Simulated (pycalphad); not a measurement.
CALPHAD calculation (pycalphad, COST 507 light-alloy database (1999)), 1 atm. These are 1990s assessments: newer ones move some temperatures and phases. Amounts are mole fractions of atoms.

### Question
Give the equilibrium state of Al-0.6844Cu-0.2062Li (wt.%) at 550 K.

### Answer
fcc, fraction 0.994, with 0.26 Cu, 0.20 Li wt.%; ALCULI_TB, fraction 0.006, with 54.8 Cu, 1.5 Li wt.%.

### Question
Give the equilibrium state of Al-0.6844Cu-0.2062Li (wt.%) at 925 K.

### Answer
fcc, fraction 0.882, with 0.31 Cu, 0.21 Li wt.%; liquid, fraction 0.118, with 3.4 Cu, 0.21 Li wt.%.

Database names, with the compositions (at.%) that they take in these runs: ALCULI_TB: Al 60 Cu 32 Li 8.
